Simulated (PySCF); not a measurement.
p-xylylene (C8H8), SMILES c1cc(=C)ccc1=C. Heavy atoms are numbered as in [CH2:1]=[c:2]1[cH:3][cH:4][c:5](=[CH2:6])[cH:7][cH:8]1. Hydrogens are named by the atom that carries them.

Geometry: B3LYP-D3(BJ)/def2-SVP.

The numbers are results of PBE/def2-TZVP in PySCF, not measurements.

Atomic charges (e), one atom of each kind:

```
atom      meta-Löwdin    IAO  Mulliken
--------  -----------  -----  --------
C1 (CH2)        -0.27  -0.32     -0.30
C2               0.02   0.01      0.23
C3 (CH)         -0.12  -0.15     -0.18
H on C1          0.12   0.15      0.12
H on C3          0.12   0.15      0.09
```

### Question
Give the Mayer and Wiberg (Löwdin basis) orders of the bonds. (An estimate is asked for; the answer gives what the named calculation found.)

### Answer

```tsv
bond	Mayer	Wiberg
C1–C2	1.60	1.85
C2–C3	1.07	1.23
C3–C4	1.73	1.86
C4–C5	1.07	1.23
C5–C6	1.60	1.85
C5–C7	1.07	1.23
C2–C8	1.07	1.23
C7–C8	1.73	1.86
```
